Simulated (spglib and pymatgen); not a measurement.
```cif
data_H24Ba8Ru4
_chemical_formula_sum 'Ba8 H24 Ru4'
_space_group_name_H-M_alt 'Fm-3m'
_space_group_IT_number 225
_space_group_name_Hall '-F 4 2 3'
_cell_length_a 8.06731
_cell_length_b 8.06731
_cell_length_c 8.06731
_cell_angle_alpha 90.000
_cell_angle_beta 90.000
_cell_angle_gamma 90.000
loop_
_atom_site_label
_atom_site_type_symbol
_atom_site_symmetry_multiplicity
_atom_site_Wyckoff_symbol
_atom_site_fract_x
_atom_site_fract_y
_atom_site_fract_z
_atom_site_occupancy
Ba1 Ba 8 c 0.25000 0.25000 0.25000 1
H1 H 24 e 0.00000 0.00000 0.21423 1
Ru1 Ru 4 a 0.00000 0.00000 0.00000 1
```

Q: What layers does a cut along (111) meet, and what is the surface unit cell?

A: Surface mesh 5.704 Å × 5.704 Å, angle 120.0°, area 28.18 Å². The stacking repeats (up to a lateral shift) every 4.658 Å. Layers (atoms within 0.1 Å grouped), per mesh:

```tsv
layer	height (Å)	atoms	gap to next (Å)
1	0.00	Ba	0.17
2	0.17	H3	1.00
3	1.16	Ru	1.00
4	2.16	H3	0.17
5	2.33	Ba	2.33
```

Structure: Materials Project mp-697038, relaxed with DFT. Analysis: spglib and pymatgen, 0.01 Å.
